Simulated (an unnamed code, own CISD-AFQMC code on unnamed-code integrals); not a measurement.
H3AlN, SMILES `[NH2][AlH-]` (excited triplet) (charge -1, multiplicity 3). This triplet is an excited state, 1.12 eV above the relaxed singlet at the level frozen-core CCSD(T)/aug-cc-pVTZ // B3LYP-D3(BJ)/def2-TZVPD (unnamed code).

Z-matrix (Å, degrees):
```
N
H 1 1.0120
H 1 1.0120 2 107.68
Al 1 1.8717 2 118.19 3 137.19
H 4 1.6272 1 117.69 2 113.59
```
Charge -1, spin multiplicity 3.

Frozen-core correlation energies in aug-cc-pVDZ at a geometry from B3LYP-D3(BJ)/def2-TZVPD, on an HF energy of -298.09722 Ha (<S^2> = 2.00). Wave-function levels are from the unnamed code, the walk from an own CISD-AFQMC code on the unnamed code integrals (time step 0.005/Ha, trial state from CCSD amplitudes, largest double 0.03).

```json
[
 {"level": "MP2", "correlation energy (mHa)": "-251.1"},
 {"level": "CCSD", "correlation energy (mHa)": "-274.8"},
 {"level": "CCSD(T)", "correlation energy (mHa)": "-283.9"}
]
```

**Question.** What correlation energy does phaseless AFQMC give, and where does it lie among these levels?

**Answer.** -285.1 ± 0.3 mHa (one standard error). AFQMC minus each level: MP2 -34.1 mHa, CCSD -10.3 mHa, CCSD(T) -1.2 mHa.
